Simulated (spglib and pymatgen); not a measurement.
**Ca$_{3}$AsCl$_{3}$ in Pm-3m**

Space group Pm-3m (No. 221); a = 5.756 Å, b = 5.756 Å, c = 5.756 Å, α = 90.00°, β = 90.00°, γ = 90.00°

| atom | site | symmetry | x | y | z |
|---|---|---|---|---|---|
| Ca | 3d | 4/mm.m | 0.0000 | 0.0000 | 0.5000 |
| As | 1a | m-3m | 0.0000 | 0.0000 | 0.0000 |
| Cl | 3c | 4/mm.m | 0.0000 | 0.5000 | 0.5000 |

In the conventional cell, repeated periodically, the Ca atom at (0.0000, 0.0000, 0.5000) of the first cell is replaced by Sc; no atom relaxes.

Task: What space group results, and how do the sites split?

Result: Tetragonal, point group 4/mmm (order 16, from 48), Pearson symbol tP7. Geometry alone; nothing is said of energy. Sites in one of the equivalent settings:

Space group P4/mmm (No. 123); a = 5.7562 Å, b = 5.7562 Å, c = 5.7562 Å, α = 90.00°, β = 90.00°, γ = 90.00°

| atom | site | symmetry | x | y | z |
|---|---|---|---|---|---|
| Ca | 2f | mmm. | 0.0000 | 0.5000 | 0.0000 |
| Sc | 1b | 4/mmm | 0.0000 | 0.0000 | 0.5000 |
| As | 1a | 4/mmm | 0.0000 | 0.0000 | 0.0000 |
| Cl | 2e | mmm. | 0.0000 | 0.5000 | 0.5000 |
| Cl | 1c | 4/mmm | 0.5000 | 0.5000 | 0.0000 |

Coordinates from mp-28069 of the Materials Project (computed, not measured). (spglib and pymatgen; tolerance 0.01 Å.)
